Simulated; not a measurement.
# Transmission past a defect: armchair graphene nanoribbon (N = 4, H edges), N and N in place of neighbours C and C

Aim: how much does this defect scatter, and at which energies?

Method: DFT PBE, plane waves, PAW; relaxation of a wire's period, in the first sound run; inputs show where later runs differ.

Report form: the programs' logs are mostly left out.

## 1. The starting structure

The cell holds 12 atoms: 8 C and 4 H. Cell: a = 12.543 Å, b = 7.000 Å, c = 4.260 Å, α = 90.0°, β = 90.0°, γ = 90.0°. Vacuum lies along a and b. The structure's axis is c.

## 2. Relaxing the period

Band widths follow the bond lengths, so the wire is relaxed first. The atoms and the third cell vector are free; the box across stays fixed as vacuum. A Fermi-Dirac smearing is set since the result may be a metal. The pressure printed is a third of the stress's trace over the whole box, vacuum included; only the stress along the axis is relaxed.

input.yaml

```yaml
crystal:
  lattice:
    - [12.543, 0.0, 0.0]
    - [0.0, 7.0, 0.0]
    - [0.0, 0.0, 4.26]
  atoms:
    - { symbol: C, position: [0.352917738, 0.5, 0.0] }
    - { symbol: C, position: [0.549004172, 0.5, 0.0] }
    - { symbol: C, position: [0.352917738, 0.5, 0.333333333] }
    - { symbol: C, position: [0.549004172, 0.5, 0.333333333] }
    - { symbol: H, position: [0.720925025, 0.5, 0.374413146] }
    - { symbol: H, position: [0.279040102, 0.5, 0.458920188] }
    - { symbol: C, position: [0.450960955, 0.5, 0.5] }
    - { symbol: C, position: [0.647047389, 0.5, 0.5] }
    - { symbol: C, position: [0.450960955, 0.5, 0.833333333] }
    - { symbol: C, position: [0.647047389, 0.5, 0.833333333] }
    - { symbol: H, position: [0.279040102, 0.5, 0.874413146] }
    - { symbol: H, position: [0.720925025, 0.5, 0.958920188] }
kpoints:
  mp_grid: { grid: [1, 1, 19] }
scf:
  occupations: { method: fermi_dirac, width: 0.05 }
hamiltonian:
  xc: pbe
relax:
  cell: { fix: [a, b, alpha, beta, gamma] }
  max_steps: 60
```

On the command line:

```bash
> dft run input.yaml --threads 8 --pin off --max-ram 16384MiB --backend cpu --events-out ev --progress --plain --runs-dir out
```

The job ended after 4.5 s (8 threads of Arm Neoverse V2, shared host; peak memory 0.91 GiB; 30 s of CPU time).

Step by step:

```
step  energy less that of the first step (eV)  largest force component (eV/Å)  pressure (GPa)  volume (Å³)
   1                                   0.0000                          2.6294            0.26       374.03
   2                                  -0.2170                          0.8073            0.05       379.06
   3                                  -0.2324                          0.0689            0.07       379.46
   4                                  -0.2326                          0.0148            0.02       379.64
   5                                  -0.2326                          0.0078            0.02       379.64
  6*                                  -0.2373                          0.0072            0.04       379.64
```

Relaxation steps marked * repeat the geometry before them on a plane-wave basis chosen anew for their cell, so energy and pressure can jump there.

The run keeps the 8 symmetry operations that it works with, so distortions that break them were not tested.

```
cell as run  before  after  change
      c (Å)   4.260  4.324  +1.5 %
```

The atoms that moved most (Å, along periodic axes as changes of fractional coordinates times the final cell, across vacuum about the mean position):

```
atom      dx     dy      dz  length
 H12   0.010  0.000  -0.066   0.067
  H6  -0.010  0.000  -0.066   0.067
  H5   0.010  0.000   0.066   0.067
 H11  -0.010  0.000   0.066   0.067
  C1   0.023  0.000   0.036   0.043
  C8  -0.023  0.000   0.036   0.043
  C3   0.023  0.000  -0.036   0.043
 C10  -0.023  0.000  -0.036   0.043
```

The relaxed structure:

```cif
data_structure
_symmetry_space_group_name_H-M 'P 1'
_symmetry_Int_Tables_number 1
_cell_length_a 12.5430
_cell_length_b 7.0000
_cell_length_c 4.3239
_cell_angle_alpha 90.000
_cell_angle_beta 90.000
_cell_angle_gamma 90.000
_cell_volume 379.64
loop_
_atom_site_label
_atom_site_type_symbol
_atom_site_fract_x
_atom_site_fract_y
_atom_site_fract_z
_atom_site_occupancy
C1 C 0.35476 0.50000 0.00826 1
C2 C 0.54898 0.50000 0.99933 1
C3 C 0.35476 0.50000 0.32508 1
C4 C 0.54898 0.50000 0.33401 1
H5 H 0.72173 0.50000 0.38970 1
H6 H 0.27824 0.50000 0.44363 1
C7 C 0.45099 0.50000 0.49933 1
C8 C 0.64521 0.50000 0.50826 1
C9 C 0.45099 0.50000 0.83401 1
C10 C 0.64521 0.50000 0.82508 1
H11 H 0.27824 0.50000 0.88970 1
H12 H 0.72173 0.50000 0.94363 1
```

This step gave:

```yaml
cell_length_along_the_wire: 4.324 Å
```

The cell's length comes to 4.324 Å with spin left out.

## 3. The wire at its relaxed period

This step: DFT PBE, plane waves, PAW; channels and complex bands of a perfect wire.

At the relaxed period the Bloch states of the perfect wire are found at each energy: those that move forward count the open channels, and those that decay describe how a disturbance dies away inside the wire itself. An energy step of 0.05 eV is too coarse for the program's thermal average, and saves time.

input.yaml

```yaml
crystal:
  lattice:
    - [12.543, 0.0, 0.0]
    - [0.0, 7.0, 0.0]
    - [0.0, 0.0, 4.3239214797]
  atoms:
    - { symbol: C, position: [0.354757899, 0.5, 0.00825747] }
    - { symbol: C, position: [0.548978844, 0.5, 0.999325096] }
    - { symbol: C, position: [0.354757899, 0.5, 0.325075863] }
    - { symbol: C, position: [0.548978844, 0.5, 0.334008237] }
    - { symbol: H, position: [0.721727161, 0.5, 0.389700595] }
    - { symbol: H, position: [0.278237966, 0.5, 0.443632738] }
    - { symbol: C, position: [0.450986283, 0.5, 0.499325096] }
    - { symbol: C, position: [0.645207228, 0.5, 0.50825747] }
    - { symbol: C, position: [0.450986283, 0.5, 0.834008237] }
    - { symbol: C, position: [0.645207228, 0.5, 0.825075863] }
    - { symbol: H, position: [0.278237966, 0.5, 0.889700595] }
    - { symbol: H, position: [0.721727161, 0.5, 0.943632738] }
kpoints:
  mp_grid: { grid: [1, 1, 19] }
scf:
  occupations: { method: fermi_dirac, width: 0.05 }
hamiltonian:
  xc: pbe
output:
  transmission:
    e_range: [-1.5, 1.5]
    de: 0.05
    kmesh: [1, 1]
    reduced_basis: true
    leads: [[0, 0]]
basis:
  ecutwfc: "340 eV"
```

Elapsed: 13 s, on 8 threads; peak memory 1.2 GiB; 72 s of CPU time.

This step gave:

| Quantity | Value |
| --- | --- |
| channels at the energy nearest the Fermi level, one spin | 0 |
| slowest decay in the lead at the energy nearest the Fermi level | 0.1662 Å⁻¹ |
| band gap | 2.463 eV |

The open channels of the lead, one spin by energy, zero at the Fermi level:

```
energy (eV)  open channels of the lead, one spin
      -1.50                                    2
      -1.40                                    1
      -1.30                                    1
      -1.20                                    0
      -1.10                                    0
      -1.00                                    0
      -0.90                                    0
      -0.80                                    0
      -0.65                                    0
      -0.55                                    0
      -0.45                                    0
      -0.35                                    0
      -0.25                                    0
      -0.15                                    0
      -0.05                                    0
       0.00                                    0
       0.05                                    0
       0.15                                    0
       0.25                                    0
       0.35                                    0
       0.45                                    0
       0.55                                    0
       0.65                                    0
       0.80                                    0
       0.90                                    0
       1.00                                    0
       1.10                                    0
       1.20                                    0
       1.30                                    1
       1.40                                    2
       1.50                                    2
```

The slowest values at each energy, most degenerate partners merged, listed up to 1.5 1/Å. The Im kz of the slowest decaying states by energy, zero at the Fermi level:

```
energy (eV)  decay 1 (Å⁻¹)  decay 2 (Å⁻¹)  decay 3 (Å⁻¹)  decay 4 (Å⁻¹)
      -1.50          0.460          0.480          0.554          0.878
      -1.40         0.0250          0.466          0.484          0.556
      -1.25         0.0189         0.0829          0.475          0.490
      -1.15          0.103          0.143          0.481          0.493
      -1.00          0.124          0.223          0.489          0.498
      -0.90          0.135          0.263          0.493          0.501
      -0.80          0.143          0.297          0.497          0.504
      -0.65          0.153          0.343          0.503          0.507
      -0.55          0.158          0.372          0.507          0.510
      -0.40          0.164          0.418          0.511          0.513
      -0.30          0.166          0.457          0.514          0.514
      -0.20          0.167          0.514          0.516          0.516
      -0.05          0.167          0.507          0.518          0.519
       0.00          0.166          0.504          0.518          0.520
       0.05          0.165          0.501          0.519          0.521
       0.20          0.162          0.490          0.520          0.523
       0.30          0.158          0.481          0.521          0.524
       0.40          0.153          0.471          0.522          0.525
       0.55          0.144          0.454          0.522          0.525
       0.65          0.135          0.441          0.522          0.525
       0.80          0.120          0.417          0.522          0.525
       0.90          0.106          0.399          0.522          0.524
       1.00         0.0893          0.377          0.521          0.523
       1.15         0.0490          0.333          0.520          0.521
       1.25          0.209          0.368          0.519          0.520
       1.40          0.420          0.516          0.518          0.563
       1.50          0.438          0.513          0.518          0.561
```

By hand: a barrier of this wire, of length L, would pass T ∝ exp(−2κL) at this energy; with κ = 0.166 Å⁻¹ one decade takes ln 10 / (2κ) = 6.93 Å.

At the computed energy nearest the Fermi level there are 0 channels a spin; the gap is 2.46 eV.

## 4. Relaxing the junction

This step: DFT PBE, plane waves, PAW; relaxation of a junction in a wire, ends held.

System of this step: armchair graphene nanoribbon (N = 4, H edges), N and N in place of neighbours C and C. The cell holds 84 atoms: 54 C, 28 H and 2 N. Cell: a = 12.543 Å, b = 7.000 Å, c = 30.267 Å, α = 90.0°, β = 90.0°, γ = 90.0°. Regions: held atoms, 48 atoms (32 C and 16 H); free atoms, 36 atoms (22 C, 12 H and 2 N). Vacuum lies along a and b. The structure's axis is c.

36 atoms at the defect are free to relax, while 48 stay where the perfect wire has them, so that the ends still repeat as a lead. The cutoff is set under the files' recommended one to save time.

input.yaml

```yaml
crystal:
  lattice:
    - [12.543, 0.0, 0.0]
    - [0.0, 7.0, 0.0]
    - [0.0, 0.0, 30.2674503578]
  atoms:
    - { symbol: C, position: [0.354757899, 0.5, 0.001179639] }
    - { symbol: C, position: [0.548978844, 0.5, 0.999903585] }
    - { symbol: C, position: [0.354757899, 0.5, 0.046439409] }
    - { symbol: C, position: [0.548978844, 0.5, 0.047715462] }
    - { symbol: H, position: [0.721727161, 0.5, 0.055671514] }
    - { symbol: H, position: [0.278237966, 0.5, 0.063376105] }
    - { symbol: C, position: [0.450986283, 0.5, 0.071332157] }
    - { symbol: C, position: [0.645207228, 0.5, 0.07260821] }
    - { symbol: C, position: [0.450986283, 0.5, 0.119144034] }
    - { symbol: C, position: [0.645207228, 0.5, 0.11786798] }
    - { symbol: H, position: [0.278237966, 0.5, 0.127100085] }
    - { symbol: H, position: [0.721727161, 0.5, 0.134804677] }
    - { symbol: C, position: [0.354757899, 0.5, 0.144036781] }
    - { symbol: C, position: [0.548978844, 0.5, 0.142760728] }
    - { symbol: C, position: [0.354757899, 0.5, 0.189296552] }
    - { symbol: C, position: [0.548978844, 0.5, 0.190572605] }
    - { symbol: H, position: [0.721727161, 0.5, 0.198528656] }
    - { symbol: H, position: [0.278237966, 0.5, 0.206233248] }
    - { symbol: C, position: [0.450986283, 0.5, 0.214189299] }
    - { symbol: C, position: [0.645207228, 0.5, 0.215465353] }
    - { symbol: C, position: [0.450986283, 0.5, 0.262001177] }
    - { symbol: C, position: [0.645207228, 0.5, 0.260725123] }
    - { symbol: H, position: [0.278237966, 0.5, 0.269957228] }
    - { symbol: H, position: [0.721727161, 0.5, 0.27766182] }
    - { symbol: C, position: [0.354757899, 0.5, 0.286893924] }
    - { symbol: C, position: [0.548978844, 0.5, 0.285617871] }
    - { symbol: C, position: [0.354757899, 0.5, 0.332153695] }
    - { symbol: C, position: [0.548978844, 0.5, 0.333429748] }
    - { symbol: H, position: [0.721727161, 0.5, 0.341385799] }
    - { symbol: H, position: [0.278237966, 0.5, 0.349090391] }
    - { symbol: C, position: [0.450986283, 0.5, 0.357046442] }
    - { symbol: C, position: [0.645207228, 0.5, 0.358322496] }
    - { symbol: C, position: [0.450986283, 0.5, 0.40485832] }
    - { symbol: C, position: [0.645207228, 0.5, 0.403582266] }
    - { symbol: H, position: [0.278237966, 0.5, 0.412814371] }
    - { symbol: H, position: [0.721727161, 0.5, 0.420518963] }
    - { symbol: C, position: [0.354757899, 0.5, 0.429751067] }
    - { symbol: C, position: [0.548978844, 0.5, 0.428475014] }
    - { symbol: "N", position: [0.354757899, 0.5, 0.475010838] }
    - { symbol: C, position: [0.548978844, 0.5, 0.476286891] }
    - { symbol: H, position: [0.721727161, 0.5, 0.484242942] }
    - { symbol: H, position: [0.278237966, 0.5, 0.491947534] }
    - { symbol: "N", position: [0.450986283, 0.5, 0.499903585], spin: 0.2 }
    - { symbol: C, position: [0.645207228, 0.5, 0.501179639] }
    - { symbol: C, position: [0.450986283, 0.5, 0.547715462] }
    - { symbol: C, position: [0.645207228, 0.5, 0.546439409] }
    - { symbol: H, position: [0.278237966, 0.5, 0.555671514] }
    - { symbol: H, position: [0.721727161, 0.5, 0.563376105] }
    - { symbol: C, position: [0.354757899, 0.5, 0.57260821] }
    - { symbol: C, position: [0.548978844, 0.5, 0.571332157] }
    - { symbol: C, position: [0.354757899, 0.5, 0.61786798] }
    - { symbol: C, position: [0.548978844, 0.5, 0.619144034] }
    - { symbol: H, position: [0.721727161, 0.5, 0.627100085] }
    - { symbol: H, position: [0.278237966, 0.5, 0.634804677] }
    - { symbol: C, position: [0.450986283, 0.5, 0.642760728] }
    - { symbol: C, position: [0.645207228, 0.5, 0.644036781] }
    - { symbol: C, position: [0.450986283, 0.5, 0.690572605] }
    - { symbol: C, position: [0.645207228, 0.5, 0.689296552] }
    - { symbol: H, position: [0.278237966, 0.5, 0.698528656] }
    - { symbol: H, position: [0.721727161, 0.5, 0.706233248] }
    - { symbol: C, position: [0.354757899, 0.5, 0.715465353] }
    - { symbol: C, position: [0.548978844, 0.5, 0.714189299] }
    - { symbol: C, position: [0.354757899, 0.5, 0.760725123] }
    - { symbol: C, position: [0.548978844, 0.5, 0.762001177] }
    - { symbol: H, position: [0.721727161, 0.5, 0.769957228] }
    - { symbol: H, position: [0.278237966, 0.5, 0.77766182] }
    - { symbol: C, position: [0.450986283, 0.5, 0.785617871] }
    - { symbol: C, position: [0.645207228, 0.5, 0.786893924] }
    - { symbol: C, position: [0.450986283, 0.5, 0.833429748] }
    - { symbol: C, position: [0.645207228, 0.5, 0.832153695] }
    - { symbol: H, position: [0.278237966, 0.5, 0.841385799] }
    - { symbol: H, position: [0.721727161, 0.5, 0.849090391] }
    - { symbol: C, position: [0.354757899, 0.5, 0.858322496] }
    - { symbol: C, position: [0.548978844, 0.5, 0.857046442] }
    - { symbol: C, position: [0.354757899, 0.5, 0.903582266] }
    - { symbol: C, position: [0.548978844, 0.5, 0.90485832] }
    - { symbol: H, position: [0.721727161, 0.5, 0.912814371] }
    - { symbol: H, position: [0.278237966, 0.5, 0.920518963] }
    - { symbol: C, position: [0.450986283, 0.5, 0.928475014] }
    - { symbol: C, position: [0.645207228, 0.5, 0.929751067] }
    - { symbol: C, position: [0.450986283, 0.5, 0.976286891] }
    - { symbol: C, position: [0.645207228, 0.5, 0.975010838] }
    - { symbol: H, position: [0.278237966, 0.5, 0.984242942] }
    - { symbol: H, position: [0.721727161, 0.5, 0.991947534] }
magnetization:
  spin_polarized: true
kpoints:
  mp_grid: { grid: [1, 1, 1] }
scf:
  occupations: { method: fermi_dirac, width: 0.1 }
hamiltonian:
  xc: pbe
relax:
  constraints:
    - { sites: [0, 1, 2, 3, 4, 5, 6, 7, 8, 9, 10, 11, 12, 13, 14, 15, 16, 17, 18, 19, 20, 21, 22, 23, 60, 61, 62, 63, 64, 65, 66, 67, 68, 69, 70, 71, 72, 73, 74, 75, 76, 77, 78, 79, 80, 81, 82, 83] }
  f_tol: 0.07
  max_steps: 30
basis:
  ecutwfc: "340 eV"
```

Elapsed: 2 min, on 8 threads; peak memory 2.7 GiB.

The steps of the relaxation:

```
step  energy less that of the first step (eV)  largest force component (eV/Å)
   1                                   0.0000                          2.6937
   2                                  -0.3302                          1.0598
   3                                  -0.4122                          0.3328
   4                                  -0.4218                          0.1938
   5                                  -0.4155                          0.3641
   6                                  -0.4250                          0.0703
   7                                  -0.4248                          0.0948
   8                                  -0.4251                          0.0101
```

Relaxation steps 5, 7 were tried and not accepted.

The run keeps the 2 symmetry operations that it works with, so distortions that break them were not tested.

The atoms that moved most (Å):

```
atom     dx     dy      dz  length
 H42  0.291  0.000   0.116   0.313
 H35  0.061  0.000   0.182   0.192
 N39  0.164  0.000   0.062   0.175
 N43  0.166  0.000   0.034   0.169
 C37  0.119  0.000   0.054   0.131
 C40  0.126  0.000  -0.011   0.126
 C49  0.077  0.000  -0.071   0.105
 C44  0.102  0.000   0.014   0.102
```

This step gave:

* energy at zero smearing: -14756.4162 eV

The largest force component on a free atom ends at 0.010 eV/Å, under the limit of 0.07. The first N ends nearest to H at 1.01 Å, C at 1.38 Å and N at 1.41 Å.

(Continued in part 2 of 2.)

[Logs are printed without paths, hosts, clocks, repeated set-up lines and the standing remarks that a program may print on its own settings, such as how far it seeks lower states.]

[Hosts, paths, dates, database ids (printed as entryN), source tags and the programs' standing remarks are cut or masked in the printed files.]
